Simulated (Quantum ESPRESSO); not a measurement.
**Quadrupole interaction in Rb₃YF₆ (changed cell)**

```xyz
10
Lattice="-3.5871 3.5871 4.8231 3.5871 -3.5871 4.8231 3.5871 3.5871 -4.8231" Properties=species:S:1:pos:R:3 pbc="T T T"
Rb     3.5871     0.0000     2.4115
Rb     0.0000     3.5871     2.4115
Rb     0.0000     0.0000     4.8231
Y      0.0000     0.0000     0.0000
F      5.0342     0.0000     0.0000
F      2.1400     0.0000     0.0000
F      0.0000     5.0342     0.0000
F      0.0000     2.1400     0.0000
F      0.0000     0.0000     2.2223
F      0.0000     0.0000     7.4239
```
The cell was made here from a computed Materials Project entry: F5 and its equivalents moved by 0.04 Å along (1.00, 0.00, 0.00), space group kept. The parent is Rb3YF6 in I4/mmm; whether this form has been observed was not checked. Stability against distortions was not tested. The run has no spin polarisation.

Computed: field gradients by a PBE PAW density (pw.x of a modified build of Quantum ESPRESSO, JTH datasets) with the all-electron reconstruction of Petrilli and co-workers, 22.5 Ha, k-mesh 5×5×5 through Γ.

```tsv
site	site symmetry	Vzz (a.u.)	η_Q	∣C_Q∣ (MHz)
Rb1 (atoms 1, 2)	-4m2	-1.023	0.00	66.4 (⁸⁵Rb)
Rb2 (atom 3)	4/mmm	-1.306	0.00	84.7 (⁸⁵Rb)
Y (atom 4)	4/mmm	0.644	0.00	–
F1 (atoms 5, 6, 7, 8)	m2m	-0.074	0.24	–
F2 (atoms 9, 10)	4mm	0.049	0.00	–
```

Quadrupole moments taken as inputs (sizes, barn, from the tables of PySCF and pymatgen): ⁸⁵Rb 0.276.

Convention: |Vzz| is the largest principal value, η_Q = (Vxx − Vyy)/Vzz, |C_Q| = |eQVzz/h|. Cores are frozen. Against all-electron runs on small test molecules, this scheme's |Vzz| missed by −6 to +4 % (−29 % in KF) on F. Rb, Y had no test against all-electron runs. The structure is static (0 K, no zero-point motion).
